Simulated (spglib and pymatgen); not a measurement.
This cell was written in a non-standard basis with a shifted origin.

```xyz
28
Lattice="19.4550 3.0894 3.9608 -14.9497 -10.3288 -6.3103 -10.5197 -13.6771 -11.3247" Properties=species:S:1:pos:R:3 pbc="T T T"
Au     8.4788    -7.2680    -4.5987
Au    -9.7630   -14.4904   -10.4543
Au    -8.2073    -8.0567    -5.2784
Au    -2.0123    -3.1140    -2.4107
Au     1.2444    -6.3035    -2.9858
Au    -6.9586   -12.1066    -7.0529
Au    12.6418    -0.8994     0.4084
Au    -3.4064    -7.1819    -4.1368
In   -21.4681   -21.3325   -15.9395
In   -14.2208   -13.8441    -9.3846
In     2.4948    -2.1037    -1.0631
In    -9.4397   -12.9061    -8.1501
In     3.7255    -5.5040    -1.8886
In     1.1644    -7.9136    -5.3345
In     0.4571   -11.4893    -6.3614
In    -4.1700   -12.4473    -7.6293
In     6.7407    -5.9776    -2.6653
In   -12.3366   -15.1719   -11.3766
In   -16.6910   -20.5979   -15.0020
In    -8.4027    -9.6760    -7.6373
In     0.4233   -13.2692    -8.9593
In   -12.0639   -19.6399   -13.7341
In    -1.7076    -8.4892    -6.0937
In    -2.4487   -13.8448    -9.7185
La    -4.9091    -9.2131    -7.0601
La    -5.9175   -14.2300   -10.1829
La     4.6332    -7.5284    -4.8702
La     3.6249   -12.5454    -7.9929
```

Determine the space group and list the independent atoms.

Orthorhombic, point group mmm, Pearson symbol oP28; the primitive cell holds 28 atoms. Sites, in one of the equivalent choices of origin:

Space group Pnma (No. 62); a = 18.6481 Å, b = 4.7167 Å, c = 7.4820 Å, α = 90.00°, β = 90.00°, γ = 90.00°

```csv
atom,site,symmetry,x,y,z
La,4c,.m.,0.3585,0.2500,0.0209
In,4c,.m.,0.1895,0.2500,0.2308
In,4c,.m.,0.1841,0.2500,0.8238
In,4c,.m.,0.0352,0.2500,0.3556
In,4c,.m.,0.4337,0.2500,0.4809
Au,4c,.m.,0.0365,0.2500,0.7435
Au,4c,.m.,0.2166,0.7500,0.0311
```

Structure: Materials Project mp-21523, relaxed with DFT. (spglib and pymatgen; tolerance 0.01 Å.)
